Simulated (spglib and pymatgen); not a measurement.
La2Be2O5: one structure

```yaml
crystal:
  lattice:
    - [3.79742, -3.69137, 0.00000]
    - [3.79742, 3.69137, 0.00000]
    - [-0.13954, 0.00000, 7.45661]
  atoms:
    - { symbol: La, position: [0.72815, 0.79981, 0.30596] }
    - { symbol: La, position: [0.27185, 0.20019, 0.69404] }
    - { symbol: La, position: [0.20019, 0.27185, 0.19404] }
    - { symbol: La, position: [0.79981, 0.72815, 0.80596] }
    - { symbol: Be, position: [0.25202, 0.68762, 0.53013] }
    - { symbol: Be, position: [0.74798, 0.31238, 0.46987] }
    - { symbol: Be, position: [0.31238, 0.74798, 0.96987] }
    - { symbol: Be, position: [0.68762, 0.25202, 0.03013] }
    - { symbol: O, position: [0.24704, 0.75296, 0.75000] }
    - { symbol: O, position: [0.75296, 0.24704, 0.25000] }
    - { symbol: O, position: [0.50000, 0.50000, 0.50000] }
    - { symbol: O, position: [0.50000, 0.50000, 0.00000] }
    - { symbol: O, position: [0.05626, 0.74384, 0.08400] }
    - { symbol: O, position: [0.94374, 0.25616, 0.91600] }
    - { symbol: O, position: [0.25616, 0.94374, 0.41600] }
    - { symbol: O, position: [0.74384, 0.05626, 0.58400] }
    - { symbol: O, position: [0.00000, 0.50000, 0.50000] }
    - { symbol: O, position: [0.50000, 0.00000, 0.00000] }
```

### Question
Give the reciprocal lattice vectors (with 2π) and the volume of the Brillouin zone.

### Answer
rows in 1/Å:
```
 0.8273  -0.8511   0.0155
 0.8273   0.8511   0.0155
 0.0000   0.0000   0.8426
```

Zone volume 1.187 Å⁻³.

### Question
How many irreducible k-points remain of a Γ-centred 4×4×3 mesh, with time reversal?

### Answer
17 of 48.

Structure: Materials Project mp-28072, relaxed with DFT. (spglib and pymatgen; tolerance 0.01 Å.)
